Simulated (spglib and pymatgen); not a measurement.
CdBr2 in R-3m

Space group R-3m, hexagonal axes (No. 166); a = b = 4.018 Å, c = 39.682 Å, α = β = 90.00°, γ = 120.00°

| atom | site | symmetry | x | y | z |
|---|---|---|---|---|---|
| Cd | 3a | -3m | 0.0000 | 0.0000 | 0.0000 |
| Cd | 3b | -3m | 0.0000 | 0.0000 | 0.5000 |
| Br | 6c | 3m | 0.0000 | 0.0000 | 0.2061 |
| Br | 6c | 3m | 0.0000 | 0.0000 | 0.3727 |

Problem. How many optical modes are there at Γ, of which symmetry, and which show in IR and Raman spectra?

Solution. Point group -3m, 6 atoms in the primitive cell, 18 modes. Γ = 2A1g + 2Eg + 4A2u + 4Eu. Acoustic: A2u + Eu. IR active: 3A2u + 3Eu. Raman active: 2A1g + 2Eg. Silent: none. (Labels as in phonopy's character tables, standard setting.)

Structure: Materials Project mp-568722, relaxed with DFT. Analysis: spglib and pymatgen, 0.01 Å.
